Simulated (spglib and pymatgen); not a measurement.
```cif
data_Eu2Ge4Rh4
_chemical_formula_sum 'Eu2 Ge4 Rh4'
_space_group_name_H-M_alt 'I4/mmm'
_space_group_IT_number 139
_space_group_name_Hall '-I 4 2'
_cell_length_a 4.16564
_cell_length_b 4.16564
_cell_length_c 10.61539
_cell_angle_alpha 90.000
_cell_angle_beta 90.000
_cell_angle_gamma 90.000
loop_
_atom_site_label
_atom_site_type_symbol
_atom_site_symmetry_multiplicity
_atom_site_Wyckoff_symbol
_atom_site_fract_x
_atom_site_fract_y
_atom_site_fract_z
_atom_site_occupancy
Eu1 Eu 2 a 0.00000 0.00000 0.00000 1
Ge1 Ge 4 e 0.00000 0.00000 0.37118 1
Rh1 Rh 4 d 0.00000 0.50000 0.25000 1
```

Problem. Decompose the zone-centre vibrations into irreducible representations and say which are IR or Raman active.

Solution. Point group 4/mmm, 5 atoms in the primitive cell, 15 modes. Γ = A1g + B1g + 2Eg + 3A2u + 3Eu. Acoustic: A2u + Eu. IR active: 2A2u + 2Eu. Raman active: A1g + B1g + 2Eg. Silent: none. (Labels as in phonopy's character tables, standard setting.)

Problem. Can this crystal be polar, piezoelectric or chiral, and how many independent tensor components has it?

Solution. Point group: 4/mmm
Centre of inversion: yes
Chiral (Sohncke) group: no
Spontaneous polarisation: forbidden
Dielectric tensor: 2 independent; non-zero ε11, ε22, ε33
Piezoelectric tensor: all zero
Elastic tensor: 6 independent; non-zero C11, C12, C13, C22, C23, C33, C44, C55, C66

(Cartesian frame: a along x, b in the xy plane; Voigt indices.)

Structure: Materials Project mp-626981, relaxed with DFT. Analysis: spglib and pymatgen, 0.01 Å.
